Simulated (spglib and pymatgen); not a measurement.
This cell was written in a non-standard basis with a shifted origin.

```
CELL_PARAMETERS angstrom
     -1.08557     0.00000    11.19335
      1.88230     1.71350    11.19335
     -4.85016     0.00000   -11.19335
ATOMIC_POSITIONS crystal
  S  0.77594 0.88251 0.03027
  S  0.90450 0.88251 0.40933
  Ti 0.34022 0.88251 0.71980
```

Task: Find the space group, the conventional cell and the occupied Wyckoff positions.

Result: Monoclinic, point group 2/m, Pearson symbol mS6; the primitive cell holds 3 atoms. Sites, in one of the equivalent choices of origin:

Space group C2/m (No. 12); a = 5.936 Å, b = 3.427 Å, c = 11.246 Å, α = 90.00°, β = 95.54°, γ = 90.00°

| atom | site | symmetry | x | y | z |
|---|---|---|---|---|---|
| Ti | 2a | 2/m | 0.0000 | 0.0000 | 0.0000 |
| S | 4i | m | 0.1895 | 0.5000 | 0.1253 |

Coordinates from mp-1062030 of the Materials Project (computed, not measured). Worked out with spglib and pymatgen to 0.01 Å.
